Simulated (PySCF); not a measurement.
Gas-phase reaction: 2 C₂HF₅ + 2 CH₂F = 3 CH₂FCF₃

Computed with PySCF and rigid-rotor harmonic-oscillator thermochemistry at 1 bar. † marks an energy on the PBE0/def2-TZVP geometry and frequencies; other levels use their own. MP2 freezes the core. 6-31G* has spherical d functions here. Open shells (unrestricted): CH₂F (multiplicity 2); the rest are closed-shell singlets. B3LYP is the form with VWN-RPA correlation. CH₂F: computed as isolated molecules; such fragments, hydroxides, amides, oligomers or adducts are transient or little studied in the gas. MP2 isn't extrapolated to the basis-set limit; its ΔH°(298 K) is -446.7 kJ in def2-SVP and -448.1 kJ in def2-TZVPP. The harmonic model lacks anharmonicity and excited electronic states, which grow with temperature; levels with a mode under 35 cm⁻¹ are left out. Internal rotation in C₂HF₅, CH₂FCF₃ is treated as a harmonic vibration of one conformer, which makes the entropy rough.

ΔH° and ΔS° at 298 K: B3LYP/6-31G* -421 kJ, -190 J/K; BLYP/def2-TZVP† -388 kJ, -190 J/K; HF/def2-TZVP† -324 kJ, -190 J/K; MP2/def2-SVP† -447 kJ, -190 J/K; MP2/def2-TZVPP† -448 kJ, -190 J/K; PBE/def2-TZVP† -414 kJ, -190 J/K.

Task: With the heat capacities included, give log10 K (1 bar) at 500, 1200, 1400, 1600, 2500 K from B3LYP/6-31G*, BLYP/def2-TZVP†, HF/def2-TZVP†, MP2/def2-SVP†, MP2/def2-TZVPP†, PBE/def2-TZVP†.

Result: 
```tsv
T (K)	B3LYP/6-31G*	BLYP/def2-TZVP†	HF/def2-TZVP†	MP2/def2-SVP†	MP2/def2-TZVPP†	PBE/def2-TZVP†
500	34.0	30.5	23.9	36.7	36.8	33.3
1200	8.2	6.8	4.0	9.3	9.4	7.9
1400	5.6	4.4	2.0	6.6	6.6	5.4
1600	3.7	2.6	0.5	4.5	4.6	3.5
2500	-1.1	-1.8	-3.1	-0.6	-0.5	-1.2
```
